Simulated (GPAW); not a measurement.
```
! title: A GW chain in GPAW: CuI (P6_3mc)
! method: DFT, LDA, plane waves, PAW (and 1 further level or step)
! program: GPAW 26.7.0
! settings of one run: cutoff 600 eV, GPAW PAW setups 1.2.1 data release, 3×3×2 k-mesh, nbands 75
! cost: 3 runs, 40 s in all on 4 MPI ranks of Arm Neoverse V1, shared host (the runs of this entry)
! notes: The cell and positions come from the Crystallography Open Database and are kept as given unless a step says otherwise. This is not the form that CuI usually takes at ambient conditions. Limits: no spin polarisation; no spin-orbit coupling. Bands and cutoff are finite, so the gap is not at the basis limit. The miss can reach some tenths of an eV and take either sign; the mesh is an error of its own. The 3×3×2 mesh is coarse for this cell, which bears on the long-range parts of exchange and screening.
! LDA gap: 0.94 eV, direct
! G0W0 gap on the mesh: 2.88 eV
! GW settings: 3×3×2 mesh, 65 bands, screening to 40 eV, Godby-Needs plasmon pole
! known limits: not at the basis limit; d shell near the gap, gap tends to lie low; no spin-orbit coupling; coarse k mesh
CELL_PARAMETERS angstrom
4.31000 0.00000 0.00000
-2.15500 3.73257 0.00000
0.00000 0.00000 7.09000
ATOMIC_POSITIONS crystal
Cu 0.33333 0.66667 0.00000
Cu 0.66667 0.33333 0.50000
I 0.33333 0.66667 0.38500
I 0.66667 0.33333 0.88500
```

[Paths, hosts, dates, memory and timing lines, banners, echoed tables and standing remarks are left out of the program output.]

[Logs are printed without paths, hosts, clocks, repeated set-up lines and the standing remarks that a program may print on its own settings, such as how far it seeks lower states.]

[Runs of the session that timed out or met a known fault of the program may be left out.]

[Hosts, paths, dates, database ids (printed as entryN), source tags and the programs' standing remarks are cut or masked in the printed files.]
